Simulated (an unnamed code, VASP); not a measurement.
# SnTe2 in two plane-wave programs, part 2 of 2

Aim: how closely do two programs agree when they are given the same cell, functional and k mesh? The cell is taken from a series of runs on this material, whose earlier steps may have relaxed, scaled, displaced or heated it; both programs get it as it stands.

VASP 6.6.1 and the unnamed code.

So far: The structure; the unnamed code: zone-centre phonons, PBEsol.

### Step 3. VASP: zone-centre phonons, PBEsol

Level of this step: PBEsol; plane waves and PAW (Sn_d, Te) (VASP).

The same cell, functional, mesh and smearing now go to VASP, with its own data sets.

Lines of VASP's logs that name or quote its potential files are left out.

File INCAR:

```
SYSTEM = SnTe2
PREC = Accurate
ENCUT = 500
EDIFF = 1E-08
NELM = 120
ISMEAR = 1
SIGMA = 0.15
LREAL = .FALSE.
ALGO = Normal
GGA = PS
NBANDS = 19
LORBIT = 11
LWAVE = .FALSE.
LCHARG = .FALSE.
ISIF = 2
IBRION = 8
LASPH = .TRUE.
GGA_COMPAT = .FALSE.
NELMDL = -8
KPAR = 2
```

File POSCAR:

```
SnTe2
1.0
    3.7162224530      0.0000000000      0.0000000000
   -1.8581112265      3.2183430504      0.0000000000
    0.0000000000      0.0000000000     32.5772407938
Sn Te
1 2
Direct
    0.3333333333      0.6666666667      0.3069627678
    0.6666666666      0.3333333334      0.3722905783
    0.6666666666      0.3333333334      0.2416349573
```

File KPOINTS:

```
Automatic mesh
0
Gamma
15 15 1
0 0 0
```

Potentials, in the order of the species: Sn_d and Te (PBE family, release 64).

On the command line:

```
$ mpirun -np 2 vasp_std
```

Numbers of over 12 decimals in the logs are rounded to 6 here.

Output:

```text
[banner, memory and clock lines left out]
running    2 mpi-ranks, on    1 nodes
 distrk:  each k-point on    1 cores,    2 groups
 distr:  one band on    1 cores,    1 groups

 POSCAR found type information on POSCAR SnTe
 POSCAR found :  2 types and       3 ions
|                                                                             |
|               ----> ADVICE to this user running VASP <----                  |
|                                                                             |
|     You enforced a specific xc type in the INCAR file but a different       |
|     [... a line on the potential file left out ...]
|     I HOPE YOU KNOW WHAT YOU ARE DOING!                                     |
|                                                                             |

 LDA part: xc-table for (Slater+PW92), standard interpolation
 POSCAR, INCAR and KPOINTS ok, starting setup
 FFT: planning ... GRIDC
 FFT: planning ... GRID_SOFT
 FFT: planning ... GRID
 WAVECAR not read
 entering main loop
       N       E                     dE             d eps       ncg     rms          rms(c)
DAV:   1     0.158263806848E+03    0.15826E+03   -0.10004E+04  1234   0.981E+02
DAV:   2     0.416806218527E+01   -0.15410E+03   -0.14946E+03  1372   0.207E+02
DAV:   3    -0.104439082001E+02   -0.14612E+02   -0.14511E+02  1298   0.771E+01
DAV:   4    -0.109836586955E+02   -0.53975E+00   -0.53449E+00  1525   0.163E+01
DAV:   5    -0.109951663389E+02   -0.11508E-01   -0.11502E-01  1551   0.229E+00
DAV:   6    -0.109954663590E+02   -0.30002E-03   -0.30002E-03  1545   0.268E-01
DAV:   7    -0.109954770854E+02   -0.10726E-04   -0.10726E-04  1565   0.490E-02
DAV:   8    -0.109954775785E+02   -0.49313E-06   -0.49287E-06  1550   0.809E-03    0.733E+00
DAV:   9    -0.109433751057E+02    0.52102E-01   -0.53584E-02  1390   0.253E+00    0.419E+00
DAV:  10    -0.109233417257E+02    0.20033E-01   -0.66000E-02  1328   0.209E+00    0.205E-01
DAV:  11    -0.109228405917E+02    0.50113E-03   -0.80631E-03  1197   0.857E-01    0.248E-01
DAV:  12    -0.109227569312E+02    0.83660E-04   -0.39356E-04  1447   0.135E-01    0.142E-01
DAV:  13    -0.109225895785E+02    0.16735E-03   -0.15428E-04  1377   0.570E-02    0.229E-02
DAV:  14    -0.109225357208E+02    0.53858E-04   -0.59531E-05  1393   0.475E-02    0.275E-02
[...]
DAV:  21    -0.109228905383E+02   -0.57680E-05   -0.69832E-08  1060   0.824E-04    0.502E-04
DAV:  22    -0.109228923953E+02   -0.18570E-05   -0.50122E-08  1022   0.564E-04    0.129E-04
DAV:  23    -0.109228935433E+02   -0.11480E-05   -0.17519E-08   952   0.325E-04    0.701E-05
DAV:  24    -0.109228941039E+02   -0.56060E-06   -0.68701E-09   952   0.207E-04    0.521E-05
DAV:  25    -0.109228943384E+02   -0.23448E-06    0.16347E-11  1029   0.102E-04    0.264E-05
DAV:  26    -0.109228944028E+02   -0.64390E-07    0.12740E-09   904   0.546E-05    0.167E-05
DAV:  27    -0.109228944456E+02   -0.42759E-07    0.12062E-09   769   0.487E-05    0.212E-05
DAV:  28    -0.109228944508E+02   -0.52096E-08    0.13427E-09   818   0.270E-05
   1 F= -.10922894E+02 E0= -.10923054E+02  d E =0.478002E-03
 Linear response reoptimize wavefunctions to high precision
DAV:   1    -0.109228944552E+02   -0.44051E-08    0.13370E-09   748   0.199E-05
DAV:   2    -0.109228944551E+02    0.43656E-10    0.13523E-09   797   0.103E-05
DAV:   3    -0.109228944551E+02   -0.14552E-10    0.13632E-09   678   0.642E-06
 Linear response DOF=           4
 Linear response progress:
  Degree of freedom:   1/  4
       N       E                     dE             d eps       ncg     rms          rms(c)
RMM:   1    -0.208765670526E+00   -0.20877E+00    0.58056E-01  5052   0.120E+01
RMM:   2    -0.213714932491E+00   -0.49493E-02   -0.13415E-02  7659   0.872E-01    0.528E-02
RMM:   3    -0.213731773533E+00   -0.16841E-04   -0.11679E-03  8255   0.231E-01    0.254E-02
RMM:   4    -0.213604169930E+00    0.12760E-03   -0.95698E-05  8684   0.711E-02    0.127E-02
RMM:   5    -0.213547645010E+00    0.56525E-04   -0.11781E-05  8513   0.243E-02    0.285E-03
RMM:   6    -0.213542106604E+00    0.55384E-05   -0.15130E-06  9289   0.938E-03    0.108E-03
RMM:   7    -0.213545703981E+00   -0.35974E-05    0.88516E-08  9293   0.363E-03    0.240E-04
RMM:   8    -0.213544767447E+00    0.93653E-06    0.47109E-07  9232   0.153E-03    0.159E-04
RMM:   9    -0.213544047482E+00    0.71996E-06    0.48029E-07  8987   0.729E-04    0.232E-05
RMM:  10    -0.213544051821E+00   -0.43386E-08    0.32378E-07  9537   0.339E-04    0.113E-05
RMM:  11    -0.213544052596E+00   -0.77507E-09    0.24608E-07  9398   0.170E-04    0.116E-05
RMM:  12    -0.213544036902E+00    0.15694E-07    0.17524E-07  9481   0.894E-05    0.245E-06
RMM:  13    -0.213544024122E+00    0.12779E-07    0.13071E-07  9292   0.495E-05    0.190E-06
RMM:  14    -0.213544008668E+00    0.15455E-07    0.95663E-08  8670   0.284E-05    0.162E-06
RMM:  15    -0.213544008237E+00    0.43037E-09    0.69883E-08  7094   0.172E-05    0.956E-07
 first order change of Fermi-energy   0.22146E-04
 force on displaced ion       1 direction 1 :  -2.588   0.000   0.000
 Linear response progress:
  Degree of freedom:   2/  4
       N       E                     dE             d eps       ncg     rms          rms(c)
RMM:   1    -0.242873436044E+00   -0.24287E+00    0.36208E-01  1248   0.103E+01
RMM:   2    -0.247630315827E+00   -0.47569E-02   -0.13830E-02  1832   0.866E-01    0.135E-01
RMM:   3    -0.247661810820E+00   -0.31495E-04   -0.12977E-03  1956   0.246E-01    0.693E-02
RMM:   4    -0.247706587194E+00   -0.44776E-04   -0.22431E-04  2060   0.893E-02    0.598E-02
RMM:   5    -0.247465244806E+00    0.24134E-03   -0.79726E-05  1898   0.444E-02    0.113E-02
RMM:   6    -0.247460843444E+00    0.44014E-05   -0.12527E-05  2098   0.153E-02    0.550E-03
RMM:   7    -0.247476447017E+00   -0.15604E-04   -0.65297E-06  1982   0.695E-03    0.117E-03
RMM:   8    -0.247470615598E+00    0.58314E-05   -0.98893E-07  2091   0.278E-03    0.722E-04
RMM:   9    -0.247467673737E+00    0.29419E-05   -0.11744E-06  1954   0.149E-03    0.289E-04
RMM:  10    -0.247468054903E+00   -0.38117E-06   -0.52367E-07  2103   0.634E-04    0.248E-04
RMM:  11    -0.247468387122E+00   -0.33222E-06   -0.46150E-07  1967   0.527E-04    0.172E-04
RMM:  12    -0.247468365211E+00    0.21911E-07   -0.38254E-07  2045   0.372E-04    0.567E-05
RMM:  13    -0.247468096494E+00    0.26872E-06   -0.62713E-07  2066   0.291E-04    0.554E-05
RMM:  14    -0.247468149176E+00   -0.52682E-07   -0.18496E-07  2175   0.117E-04    0.362E-05
RMM:  15    -0.247468093435E+00    0.55740E-07   -0.16063E-07  2061   0.140E-04    0.131E-05
RMM:  16    -0.247468119694E+00   -0.26259E-07   -0.15530E-07  2147   0.440E-05    0.784E-06
RMM:  17    -0.247468096246E+00    0.23449E-07   -0.88333E-08  2003   0.478E-05    0.384E-06
RMM:  18    -0.247468097373E+00   -0.11268E-08   -0.37270E-08  2055   0.163E-05    0.288E-06
 first order change of Fermi-energy  -0.57569E-03
 force on displaced ion       1 direction 3 :   0.000  -0.000  -3.964
 Linear response progress:
  Degree of freedom:   3/  4
       N       E                     dE             d eps       ncg     rms          rms(c)
RMM:   1    -0.395248658333E-01   -0.39525E-01    0.31222E-02  9684   0.846E-01
RMM:   2    -0.390978515769E-01    0.42701E-03   -0.20159E-03  7709   0.239E-01    0.353E-02
RMM:   3    -0.390973193950E-01    0.53218E-06   -0.14558E-04  8814   0.685E-02    0.233E-02
RMM:   4    -0.390779473491E-01    0.19372E-04   -0.11439E-05  8624   0.181E-02    0.978E-03
RMM:   5    -0.390651330591E-01    0.12814E-04   -0.14277E-06  8767   0.769E-03    0.157E-03
RMM:   6    -0.390602817044E-01    0.48514E-05    0.77702E-08  9073   0.203E-03    0.557E-04
RMM:   7    -0.390594400186E-01    0.84169E-06   -0.53239E-08  9009   0.640E-04    0.302E-04
RMM:   8    -0.390586389553E-01    0.80106E-06    0.28696E-07  8751   0.269E-04    0.626E-05
RMM:   9    -0.390586551400E-01   -0.16185E-07    0.30415E-08  9440   0.994E-05    0.192E-05
RMM:  10    -0.390586777240E-01   -0.22584E-07    0.10149E-07  9512   0.342E-05    0.517E-06
RMM:  11    -0.390586706063E-01    0.71177E-08    0.70122E-09  9224   0.134E-05    0.138E-06
 first order change of Fermi-energy   0.17651E-04
 force on displaced ion       2 direction 1 :  -1.544  -0.001  -0.000
 Linear response progress:
  Degree of freedom:   4/  4
       N       E                     dE             d eps       ncg     rms          rms(c)
RMM:   1    -0.808246479981E-01   -0.80825E-01    0.63151E-02  2228   0.106E+00
RMM:   2    -0.804171564110E-01    0.40749E-03   -0.33251E-03  1951   0.272E-01    0.934E-02
RMM:   3    -0.804237391370E-01   -0.65827E-05   -0.22589E-04  2041   0.810E-02    0.514E-02
RMM:   4    -0.804332662869E-01   -0.95271E-05   -0.44110E-05  1933   0.348E-02    0.204E-02
RMM:   5    -0.804193667281E-01    0.13900E-04   -0.85171E-06  2026   0.141E-02    0.120E-02
RMM:   6    -0.804135822685E-01    0.57845E-05   -0.18458E-06  2005   0.652E-03    0.587E-03
RMM:   7    -0.804096717567E-01    0.39105E-05   -0.15439E-07  2013   0.261E-03    0.417E-04
RMM:   8    -0.804107765924E-01   -0.11048E-05   -0.38698E-08  1989   0.920E-04    0.326E-04
RMM:   9    -0.804116731759E-01   -0.89658E-06   -0.29557E-08  2013   0.453E-04    0.176E-04
RMM:  10    -0.804121879223E-01   -0.51475E-06   -0.54094E-08  2016   0.250E-04    0.109E-04
RMM:  11    -0.804128691361E-01   -0.68121E-06   -0.18628E-07  1841   0.319E-04    0.107E-04
RMM:  12    -0.804130071446E-01   -0.13801E-06    0.21759E-08  2114   0.126E-04    0.488E-05
RMM:  13    -0.804133416056E-01   -0.33446E-06   -0.11628E-07  1931   0.152E-04    0.238E-05
RMM:  14    -0.804133757613E-01   -0.34156E-07    0.49136E-10  2060   0.762E-05    0.140E-05
RMM:  15    -0.804134188768E-01   -0.43116E-07   -0.57453E-08  2080   0.629E-05    0.122E-05
RMM:  16    -0.804134278504E-01   -0.89735E-08    0.42691E-08  2069   0.310E-05    0.358E-06
 first order change of Fermi-energy   0.48291E+00
 force on displaced ion       2 direction 3 :   0.000  -0.000  -3.678
 Linear response finished
```

From OUTCAR (step 3):

```text
ion  position               nearest neighbor table
   1  0.333  0.667  0.307-   2 3.02   3 3.02   2 3.02   3 3.02   2 3.02   3 3.02
   2  0.667  0.333  0.372-   1 3.02   1 3.02   1 3.02
   3  0.667  0.333  0.242-   1 3.02   1 3.02   1 3.02

  LATTYP: Found a hexagonal cell.
 ALAT       =     3.7162224530
 C/A-ratio  =     8.7662246289

 Subroutine GETGRP returns: Found 12 space group operations
 (whereof  6 operations were pure point group operations)

The static configuration has the point symmetry C_3v.
 The point group associated with its full space group is D_3h.

 Found     27 irreducible k-points:

   k-points           NKPTS =     27   k-points in BZ     NKDIM =     27   number of bands    NBANDS=     19

   dimension x,y,z NGX =    28 NGY =   28 NGZ =  240
   dimension x,y,z NGXF=    56 NGYF=   56 NGZF=  480

   ENCUT  =  500.0 eV  36.75 Ry    6.06 a.u.   6.78  6.78 59.40*2*pi/ulx,y,z

   NELECT =      26.0000    total number of electrons

 k-points in reciprocal lattice and weights: Automatic mesh
   0.00000000  0.00000000  0.00000000       0.004
   0.06666667  0.00000000  0.00000000       0.027
   0.13333333  0.00000000  0.00000000       0.027
   0.20000000  0.00000000  0.00000000       0.027
   0.26666667  0.00000000  0.00000000       0.027
   0.33333333  0.00000000  0.00000000       0.027
   0.40000000  0.00000000  0.00000000       0.027
   0.46666667 -0.00000000  0.00000000       0.027
   0.06666667  0.06666667  0.00000000       0.027
[...]
0.33333333  0.26666667  0.00000000       0.053
   0.33333333  0.33333333  0.00000000       0.009

 average (electrostatic) potential at core
       1-108.8843       2 -96.3634       3 -96.3634

  Total        0.0107097      0.0107097      0.0421020      0.0000000      0.0000000      0.0000000
  in kB        0.0440394      0.0440394      0.1731272      0.0000000      0.0000000      0.0000000
  external PRESSURE =       0.0870687 kB  Pullay stress =       0.0000000 kB

  energy-cutoff  :      500.00
  volume of cell :      389.63
      direct lattice vectors                 reciprocal lattice vectors
     3.716222453  0.000000000  0.000000000     0.269090457  0.155359448  0.000000000
    -1.858111226  3.218343050  0.000000000     0.000000000  0.310718896  0.000000000
     0.000000000  0.000000000 32.577240794     0.000000000  0.000000000  0.030696277

 POSITION                                       TOTAL-FORCE (eV/Angst)
 -----------------------------------------------------------------------------------
     -0.00000      2.14556     10.00000         0.000000     -0.000000     -0.000000
      1.85811      1.07278     12.12820        -0.000000      0.000000      0.013401
      1.85811      1.07278      7.87180        -0.000000      0.000000     -0.013401
 -----------------------------------------------------------------------------------
    total drift:                                0.000000     -0.000000      0.000096

 Eigenvectors and eigenvalues of the dynamical matrix
 ----------------------------------------------------

   1 f  =    3.460205 THz    21.741108 2PiTHz  115.420010 cm-1    14.310251 meV
             X         Y         Z           dx          dy          dz
     -0.000000  2.145562 10.000000     0.000000   -0.000000   -0.825627
      1.858111  1.072781 12.128200     0.000000   -0.000000    0.398961
      1.858111  1.072781  7.871800    -0.000000    0.000000    0.398961

   2 f  =    3.206183 THz    20.145044 2PiTHz  106.946766 cm-1    13.259703 meV
             X         Y         Z           dx          dy          dz
     -0.000000  2.145562 10.000000     0.000000   -0.000000    0.000000
      1.858111  1.072781 12.128200     0.000000    0.000000    0.707107
      1.858111  1.072781  7.871800    -0.000000    0.000000   -0.707107

   3 f  =    2.796831 THz    17.573008 2PiTHz   93.292243 cm-1    11.566759 meV
             X         Y         Z           dx          dy          dz
     -0.000000  2.145562 10.000000    -0.825287    0.000006   -0.000000
      1.858111  1.072781 12.128200     0.399313   -0.000003    0.000000
      1.858111  1.072781  7.871800     0.399313   -0.000003   -0.000000

   4 f  =    2.796831 THz    17.573008 2PiTHz   93.292243 cm-1    11.566759 meV
             X         Y         Z           dx          dy          dz
     -0.000000  2.145562 10.000000     0.000006    0.825287   -0.000000
      1.858111  1.072781 12.128200    -0.000003   -0.399313    0.000000
      1.858111  1.072781  7.871800    -0.000003   -0.399313   -0.000000

   5 f  =    1.849585 THz    11.621285 2PiTHz   61.695515 cm-1     7.649266 meV
             X         Y         Z           dx          dy          dz
     -0.000000  2.145562 10.000000     0.000000   -0.000000    0.000000
      1.858111  1.072781 12.128200    -0.707107    0.000027    0.000000
      1.858111  1.072781  7.871800     0.707107   -0.000027   -0.000000

   6 f  =    1.849585 THz    11.621285 2PiTHz   61.695515 cm-1     7.649266 meV
             X         Y         Z           dx          dy          dz
     -0.000000  2.145562 10.000000     0.000000    0.000000   -0.000000
      1.858111  1.072781 12.128200     0.000027    0.707107    0.000000
      1.858111  1.072781  7.871800    -0.000027   -0.707107    0.000000

   7 f/i=    0.003182 THz     0.019992 2PiTHz    0.106137 cm-1     0.013159 meV
             X         Y         Z           dx          dy          dz
     -0.000000  2.145562 10.000000     0.000000    0.000000   -0.564216
      1.858111  1.072781 12.128200     0.000000    0.000000   -0.583807
      1.858111  1.072781  7.871800     0.000000    0.000000   -0.583807

   8 f/i=    0.004261 THz     0.026774 2PiTHz    0.142140 cm-1     0.017623 meV
             X         Y         Z           dx          dy          dz
     -0.000000  2.145562 10.000000     0.558694    0.082241    0.000000
      1.858111  1.072781 12.128200     0.577344    0.084986    0.000000
      1.858111  1.072781  7.871800     0.577344    0.084986    0.000000

   9 f/i=    0.004261 THz     0.026774 2PiTHz    0.142140 cm-1     0.017623 meV
             X         Y         Z           dx          dy          dz
     -0.000000  2.145562 10.000000    -0.082241    0.558694    0.000000
      1.858111  1.072781 12.128200    -0.084986    0.577344    0.000000
      1.858111  1.072781  7.871800    -0.084986    0.577344    0.000000

 ELASTIC MODULI CONTR FROM IONIC RELAXATION (kBar)
 Direction    XX          YY          ZZ          XY          YZ          ZX
 --------------------------------------------------------------------------------
 XX         -51.1844    -11.6289    -79.1531      0.0000     -0.0000     -0.0000
 YY         -11.6289    -51.1844    -79.1531     -0.0000      0.0000      0.0000
 ZZ         -79.1531    -79.1531   -199.4866      0.0000      0.0000      0.0000
 XY           0.0000     -0.0000      0.0000    -19.7777      0.0000     -0.0000
 YZ          -0.0000     -0.0000      0.0000      0.0000    -21.9009      0.0000
 ZX          -0.0000      0.0000      0.0000      0.0000      0.0000    -98.4202
 --------------------------------------------------------------------------------
```

### Step 4. Side by side

Known differences besides the potentials themselves: the unnamed code cuts the interaction across the vacuum, VASP repeats the sheet without a dipole correction; the data sets hold 46 valence electrons in the unnamed code (on its default PAW (the set named soft_2) files) and 26 in VASP; the cutoff is 420 eV in the unnamed code and 500 eV in VASP; the unnamed code makes its cores anew for this functional, VASP keeps those of its PBE data sets. Total energies have different zeros and are not compared.

Both answers:

| quantity | unnamed code | VASP | difference |
| --- | --- | --- | --- |
| optical mode 1 to 2 (cm⁻¹) | 61.5 | 61.7 | -0.27 % |
| optical mode 3 to 4 (cm⁻¹) | 93.1 | 93.3 | -0.17 % |
| optical mode 5 (cm⁻¹) | 106.8 | 106.9 | -0.14 % |
| optical mode 6 (cm⁻¹) | 114.7 | 115.4 | -0.66 % |

Modes are paired by rising frequency, not by their patterns, so a pair may set unlike modes beside each other; they are those without the splitting of longitudinal modes. Where the cell holds vacuum, a pressure given here is an average over it and none of the material.

### Step 5. What came out

```
r.m.s. difference of the optical zone-centre modes, each program's sorted by frequency (zone-centre phonons, PBEsol) : 0.34 cm⁻¹
difference in optical mode 6 (zone-centre phonons, PBEsol)                                                           : -0.7 %
```

What this shows: The r.m.s. difference of the optical zone-centre modes, each program's sorted by frequency is 0.34 cm⁻¹ (zone-centre phonons, PBEsol). The data sets hold unlike numbers of valence electrons (46 in the unnamed code and 26 in VASP), so part of the differences may come from the potentials. Among the rows given in per cent, the largest difference of the zone-centre phonons, PBEsol pair is in optical mode 6, -0.7 %. How closely two codes agree says nothing of how well the functional describes the real material.

[Lines on the potential files, build, host, timing and source positions are cut from VASP's logs without a mark.]

[Logs are printed without paths, hosts, clocks, repeated set-up lines and the standing remarks that a program may print on its own settings, such as how far it seeks lower states.]

[Hosts, paths, dates, database ids (printed as entryN), source tags and the programs' standing remarks are cut or masked in the printed files.]

[VASP runs that did not converge can be left out without a line of their own.]
